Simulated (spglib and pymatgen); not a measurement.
```
CELL_PARAMETERS angstrom
      2.99916     0.00000     0.00000
     -1.49958     2.59735     0.00000
      0.00000     0.00000    12.31513
ATOMIC_POSITIONS crystal
  Ni 0.00000 0.00000 0.50000
  Ni 0.00000 0.00000 0.00000
  Ag 0.66667 0.33333 0.75000
  Ag 0.33333 0.66667 0.25000
  O  0.33333 0.66667 0.41806
  O  0.66667 0.33333 0.58194
  O  0.66667 0.33333 0.91806
  O  0.33333 0.66667 0.08194
```

**Question.** Give the reciprocal lattice vectors (with 2π) and the volume of the Brillouin zone.

**Answer.** rows in 1/Å:
```
2.0950  1.2095  0.0000
0.0000  2.4191  0.0000
0.0000  0.0000  0.5102
```

Zone volume 2.586 Å⁻³.

**Question.** Reduce the Γ-centred 9×9×2 Monkhorst–Pack mesh by symmetry and time reversal: how many points are left?

**Answer.** 24 of 162.

**Question.** Give a standard band path and its points in this reciprocal basis.

**Answer.** This is not unique; one that fits is the path of Hinuma et al. (seekpath, lattice type hP2): Γ–M, M–K, K–Γ, Γ–A, A–L, L–H, H–A, L–M, H–K.

| point | k1 | k2 | k3 |
|---|---|---|---|
| Γ | 0.0000 | 0.0000 | 0.0000 |
| M | 0.5000 | 0.0000 | 0.0000 |
| K | 0.3333 | 0.3333 | 0.0000 |
| A | 0.0000 | 0.0000 | 0.5000 |
| L | 0.5000 | 0.0000 | 0.5000 |
| H | 0.3333 | 0.3333 | 0.5000 |

The structure is the DFT-relaxed one (GGA, GGA+U or r2SCAN) of Materials Project entry mp-19284. Analysis: spglib and pymatgen, 0.01 Å.
